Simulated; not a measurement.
# What a tighter setting buys: kpoints.mp_grid.grid, IrF₃ (P1, 8 atoms in the cell)

Cell: a = 5.3941 Å, b = 5.3941 Å, c = 5.3941 Å, α = 54.73°, β = 54.73°, γ = 54.73°.

Method of the run: HSE06, default PAW files made with PBE (plane waves).

Base settings: basis.ecutwfc = 420 eV; kpoints.mp_grid.grid = 3 3 3; hamiltonian.xc = hse06; hamiltonian.pseudopotentials = {kind: paw} (the program's default PAW files); scf.occupations.method = fixed.

Misses are taken against the tightest run, 4 4 4, which need not be fully converged itself. The energy is the free energy per atom.

Core times come from one kind of shared machine and are given to one figure; runs under 30 s give none.

The starting cell comes from a database of computed structures (which also holds hypothetical and non-ambient phases and stackings), without a prior relaxation at this level. Its atoms were displaced at random from the sites of space group no. 167. In the base run, forces exceed 1 eV/Å. The program's pressure includes its estimate of the finite-basis (Pulay) stress.

| kpoints.mp_grid.grid | energy less reference (meV/atom) | pressure less reference (GPa) | largest difference in the force on any atom (eV/Å) | core time / reference (rough) |
|---|---|---|---|---|
| 1 1 1 | 16.86 | 0.50 | 0.278 | – |
| 2 2 2 | -1.39 | -0.04 | 0.019 | 0.2 |
| 3 3 3 | 0.07 | 0.00 | 0.000 | 0.6 |
| 4 4 4 | 0.00 | 0.00 | 0.000 | 1 |

Coarsest setting among those run that, with all tighter ones, holds the energy within 2 meV/atom of the reference: 2 2 2, off by 1.4 meV/atom; it needs about 0.2 of the reference's time.

Coarsest setting among those run that, with all tighter ones, holds the energy within 0.5 meV/atom of the reference: 3 3 3, off by 0.07 meV/atom; its saving against the reference is no more than about a factor of 2 in time.

Keys are those of the program.
